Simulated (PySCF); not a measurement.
Gas-phase reaction: Si(NH2)4 + 3 SiH4 ⇌ 4 H3SiNH2

Energies from PySCF, thermal terms from the rigid-rotor harmonic-oscillator model, ideal gas at 1 bar. † marks an energy on the PBE0/def2-TZVP geometry and frequencies; other levels use their own. All species are closed-shell singlets. Si(NH2)4, H3SiNH2: computed as isolated molecules; such fragments, hydroxides, amides, oligomers or adducts are transient or little studied in the gas.

BLYP/def2-TZVP† gives ΔH°(298 K) = 76 kJ.

Q: What do PBE0/def2-TZVP, HF/def2-TZVP†, r2SCAN/def2-TZVP† give?

A: PBE0/def2-TZVP: 84 kJ; HF/def2-TZVP†: 75 kJ; r2SCAN/def2-TZVP†: 90 kJ. For scale, ΔH°(298 K) is 76 kJ at this level, 90 kJ at ωB97M-V/def2-TZVP†, and runs from -33 to 99 kJ over the 18 levels computed.
